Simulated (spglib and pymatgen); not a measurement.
Ba$_{2}$ZnWO$_{6}$ structure problem

A powder of Ba2ZnWO6 is cubic.

Simulated powder pattern, Co Kα, λ = 1.79026 Å (kinematic, ideal powder, no thermal factors, no anomalous dispersion; the 18 strongest lines at most, above 1 %, up to 2θ = 90°):

```tsv
2θ (°)	I/Imax (%)
21.64	13
35.70	100
42.13	6.6
44.10	1.7
51.37	29
56.37	2.6
64.13	39
68.54	2.8
75.61	18
79.75	2.9
86.53	19
```

Task: Assign Miller indices and find the cell.

Result: With 1/d² = (h² + k² + l²)/a², the values of sin²θ stand in the ratios 3 : 8 : 11 : 12 : 16 : 19 : 24 : 27 : 32 : 35 : 40. Centring F, a = b = c = 8.2605 Å, α = β = γ = 90.00°. Lines: 21.64° (111), 35.70° (220), 42.13° (311), 44.10° (222), 51.37° (400), 56.37° (331), 64.13° (422), 68.54° (511)+(333), 75.61° (440), 79.75° (531), 86.53° (620). The structure behind the pattern has space group Fm-3m (No. 225); the lines alone need not fix it.

Coordinates from mp-548615 of the Materials Project (computed, not measured). By spglib and pymatgen, symprec 0.01 Å.
